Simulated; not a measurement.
Sensitivity of a calculation on ScF₃ (R32, 4 atoms in the cell) to its settings

```xyz
4
Lattice="2.9140 1.6824 2.3778 -2.9140 1.6824 2.3778 0.0000 -3.3648 2.3778" Properties=species:S:1:pos:R:3 pbc="T T T"
Sc     0.0000     0.0000     0.0000
F      1.4514    -2.5138     3.5667
F      1.4514     2.5138     3.5667
F     -2.9027     0.0000     3.5667
```

Base run A: the program with HSE06, default PAW files made with PBE, self-consistent single point.

Its settings: basis.ecutwfc = 420 eV; kpoints.mp_grid.grid = 4 4 4; kpoints.mp_grid.shift = 0.5 0.5 0.5; hamiltonian.xc = hse06; hamiltonian.pseudopotentials = {kind: paw} (the program's default PAW files); scf.occupations.method = fermi_dirac; scf.occupations.width = 0.01 eV.

The starting cell comes from a database of computed structures (which also holds hypothetical and non-ambient phases and stackings), without a prior relaxation at this level. Its lattice was rescaled by a random factor within 2.5 % of one. In the base run, with a pressure of about -5 GPa the cell is away from its equilibrium volume at this level. The program's pressure includes its estimate of the finite-basis (Pulay) stress. Another mesh or the band path of this cell gives a smaller gap, so this value is not converged in the mesh.

ΔF is the free energy per atom less that of run A. A dash stands where there is no value to compare (another energy zero or no entropy term, no result, no spin, no clean gap, or a mesh too coarse for one). Total energies depend on the potentials, the functional and any Hubbard or dispersion term, so they are compared only between runs that share all of them.

Runs:
- B: hamiltonian.xc: hse06 → pbesol [PBEsol]
- C: hamiltonian.xc: hse06 → pbe0 [PBE0]
- D: kpoints.mp_grid.shift: 0.5 0.5 0.5 → default
- E: scf.convergence.dr2_threshold: default (1e-07 eV) → 0.001 eV
- F: scf.mixing.algorithm: default (the program chose MSR1) → broyden; scf.mixing.ndim: default → 3
- G: scf.mixing.preconditioner: default (the program chose none) → kerker; scf.mixing.q_tf: default → 0.5

| run | ΔF (meV/atom) | pressure (GPa) | largest force (eV/Å) | gap on the mesh (eV) | k-points |
|---|---|---|---|---|---|
| A | 0.00 | -5.36 | 0.019 | 8.713 | 10 |
| B | – | -6.04 | 0.018 | 6.170 | 10 |
| C | – | -5.39 | 0.019 | 9.511 | 10 |
| D | 0.20 | -5.34 | 0.019 | 8.412 | 13 |
| E | 0.00 | -5.36 | 0.019 | 8.713 | 10 |
| F | 0.00 | -5.36 | 0.019 | 8.713 | 10 |
| G | 0.00 | -5.36 | 0.019 | 8.713 | 10 |

Run B against A: The pressure goes from -5.36 to -6.04 GPa, the largest force moves little (0.019 to 0.018 eV/Å) and the gap on the mesh goes from 8.713 to 6.170 eV.

Run C against A: The pressure moves little (-5.36 to -5.39 GPa), the largest force stays at 0.019 eV/Å and the gap on the mesh goes from 8.713 to 9.511 eV.

Keys are those of the program.
